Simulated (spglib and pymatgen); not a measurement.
## TiCuSn structure problem

An unreduced description of a crystal follows.

```yaml
crystal:
  lattice:
    - [4.24438, 0.02842, 1.11716]
    - [1.52818, -0.36473, -5.79669]
    - [-0.55901, 3.41498, -6.58476]
  atoms:
    - { symbol: Cu, position: [0.32783, 0.76052, 0.19483] }
    - { symbol: Cu, position: [0.99449, 0.92718, 0.52816] }
    - { symbol: Sn, position: [0.32783, 0.22424, 0.19483] }
    - { symbol: Sn, position: [0.99449, 0.39090, 0.52816] }
    - { symbol: Ti, position: [0.66116, 0.81264, 0.86150] }
    - { symbol: Ti, position: [0.66116, 0.31264, 0.86150] }
```

Q: Determine the space group and list the independent atoms.

A: Hexagonal, point group 6mm, Pearson symbol hP6; the primitive cell holds 6 atoms. Sites, in one of the equivalent choices of origin:

Space group P6₃mc (No. 186); a = b = 4.389 Å, c = 6.006 Å, α = β = 90.00°, γ = 120.00°

| atom | site | symmetry | x | y | z |
|---|---|---|---|---|---|
| Ti | 2a | 3m. | 0.0000 | 0.0000 | 0.4986 |
| Cu | 2b | 3m. | 0.6667 | 0.3333 | 0.2798 |
| Sn | 2b | 3m. | 0.3333 | 0.6667 | 0.2435 |

Structure: Materials Project mp-19983, relaxed with DFT. Worked out with spglib and pymatgen to 0.01 Å.
